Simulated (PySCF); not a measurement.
Gas-phase reaction: AlHCl2 → Al + Cl + HCl

Energies from PySCF (xtb for GFN2), thermal terms from the rigid-rotor harmonic-oscillator model, ideal gas at 1 bar. † marks an energy on the PBE0/def2-TZVP geometry and frequencies; other levels use their own. MP2 freezes the core. Open shells (unrestricted): Al (multiplicity 2), Cl (multiplicity 2); the rest are closed-shell singlets. GFN2 has no spin-polarisation term. Spin-orbit splitting is ignored; it lowers the true energy and changes the entropy of Al, Cl. AlHCl2: computed as isolated molecules; such fragments, hydroxides, amides, oligomers or adducts are transient or little studied in the gas. MP2 isn't extrapolated to the basis-set limit.

```tsv
level	ΔH°(298 K), kJ
BLYP/def2-TZVP†	679
GFN2-xTB	?
HF/def2-TZVP†	605
MP2/def2-TZVPP†	?
PBE/def2-TZVP†	709
```

**Question.** Some entries are withheld; supply them.

**Answer.** 
- GFN2-xTB, ΔH°(298 K), kJ: 1006
- MP2/def2-TZVPP†, ΔH°(298 K), kJ: 738
